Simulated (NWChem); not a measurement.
```
                 SMILES            formula  geometry optimised at
-  --------------------  -----------------  ---------------------
A  [CH3][Al]([NH2])[OH]            CH6AlNO          PBE0/def2-SVP
B             C[O][SnH]    CH4OSn, singlet          PBE0/def2-SVP
C                CB(N)O             CH6BNO          PBE0/def2-SVP
D          C[O][Sn][Br]  CH3BrOSn, singlet          PBE0/def2-SVP
```

Q: Rank by lowest singlet excitation energy, lowest first, as NWChem gives it at PBE0/def2-SVPD, TDA; def2 core potentials past Kr. Flexible species stand in one conformer each, which need not be the lowest.

A: B (3.22 eV), D (4.02 eV), A (5.76 eV), C (6.62 eV)
